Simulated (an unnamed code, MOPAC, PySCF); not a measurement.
Gas-phase reaction in SMILES: CC(C)(C)N[SiH3] [2-methyl-N-silylpropan-2-amine] + 5 [H][H] (H2) -> 4 C (CH4) + N (NH3) + [SiH4] (SiH4)

Wanted: energy of full hydrogenation (enthalpy at 298 K), in kcal/mol. Terms: spin-orbit terms left out; non-relativistic; valence correlation only; dispersion terms only where a functional's name holds one. CBS marks a two-point X^-3 extrapolation of the correlation energy; Hartree-Fock from the larger set. The bracket is a focal-point correction in the basis named. Ab initio and DFT rows: single points at B3LYP-D3(BJ) geometries (unnamed code), with unscaled harmonic terms from B3LYP/6-31G* (unnamed code) at its own minima. Semi-empirical rows: MOPAC heats of formation at their own minima for 298 K.

```csv
species,coefficient,"E at BP86/def2-SVP (PySCF), Eh","E at wB97X-V/def2-TZVPD (unnamed code), Eh","H(298 K) - E, kcal/mol","heat of formation at AM1 (MOPAC), kcal/mol"
CC(C)(C)N[SiH3],-1,-504.27549,-504.50126,109.33,-25.31
[H][H] (H2),-5,-1.17203,-1.17238,8.44,-5.18
C (CH4),+4,-40.48104,-40.51531,30.76,-8.79
N (NH3),+1,-56.50790,-56.56167,24.05,-7.29
[SiH4] (SiH4),+1,-291.81032,-291.83995,22.18,4.12
```

Coupled cluster (unnamed code) is a level with limits of its own, used here on species with T1 under 0.025 (0.045 for open shells) and stable references: RI-MP2/CBS(aug-cc-pV(T+d)Z,aug-cc-pV(Q+d)Z)+[CCSD(T)-MP2]/aug-cc-pV(T+d)Z. Value to compare with, RI-MP2/CBS(aug-cc-pV(T+d)Z,aug-cc-pV(Q+d)Z)+[CCSD(T)-MP2]/aug-cc-pV(T+d)Z (unnamed code): -44.0 kcal/mol. 1 Eh = 627.5095 kcal/mol.

**Question.** Work the quantity out at each level, and compare with RI-MP2/CBS(aug-cc-pV(T+d)Z,aug-cc-pV(Q+d)Z)+[CCSD(T)-MP2]/aug-cc-pV(T+d)Z (unnamed code).

**Answer.** 
- BP86/def2-SVP: the sum of coefficient times E is -0.10674 Eh, or -66.98 kcal/mol; the thermal terms add 17.74. Result: -49.2 kcal/mol. Its difference against RI-MP2/CBS(aug-cc-pV(T+d)Z,aug-cc-pV(Q+d)Z)+[CCSD(T)-MP2]/aug-cc-pV(T+d)Z (unnamed code) is -5.2 kcal/mol.
- wB97X-V/def2-TZVPD: the sum of coefficient times E is -0.09970 Eh, or -62.56 kcal/mol; the thermal terms add 17.74. Result: -44.8 kcal/mol. Its difference against RI-MP2/CBS(aug-cc-pV(T+d)Z,aug-cc-pV(Q+d)Z)+[CCSD(T)-MP2]/aug-cc-pV(T+d)Z (unnamed code) is -0.8 kcal/mol.
- AM1: the sum of coefficient times heat of formation is 12.88 kcal/mol; it needs no thermal term. Its difference against RI-MP2/CBS(aug-cc-pV(T+d)Z,aug-cc-pV(Q+d)Z)+[CCSD(T)-MP2]/aug-cc-pV(T+d)Z (unnamed code) is 56.9 kcal/mol.
